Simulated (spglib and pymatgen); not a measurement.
Space group I4/mmm (No. 139); a = 4.033 Å, b = 4.033 Å, c = 17.838 Å, α = 90.00°, β = 90.00°, γ = 90.00°

```
atom  site  symmetry       x       y       z
----  ----  --------  ------  ------  ------
Sr      4e       4mm  0.0000  0.0000  0.4076
Zn      2a     4/mmm  0.0000  0.0000  0.0000
Cu      4d      -4m2  0.0000  0.5000  0.2500
S       4e       4mm  0.0000  0.0000  0.1739
O       4c      mmm.  0.0000  0.5000  0.0000
```

Problem. How many optical modes are there at Γ, of which symmetry, and which show in IR and Raman spectra?

Solution. Point group 4/mmm, 9 atoms in the primitive cell, 27 modes. Γ = 2A1g + B1g + 3Eg + 5A2u + B2u + 6Eu. Acoustic: A2u + Eu. IR active: 4A2u + 5Eu. Raman active: 2A1g + B1g + 3Eg. Silent: B2u. (Labels as in phonopy's character tables, standard setting.)

Problem. Which tensor components does the point group allow?

Solution. Point group: 4/mmm
Centre of inversion: yes
Chiral (Sohncke) group: no
Spontaneous polarisation: forbidden
Dielectric tensor: 2 independent; non-zero ε11, ε22, ε33
Piezoelectric tensor: all zero
Elastic tensor: 6 independent; non-zero C11, C12, C13, C22, C23, C33, C44, C55, C66

(Cartesian frame: a along x, b in the xy plane; Voigt indices.)

Coordinates from mp-9453 of the Materials Project (computed, not measured). (spglib and pymatgen; tolerance 0.01 Å.)
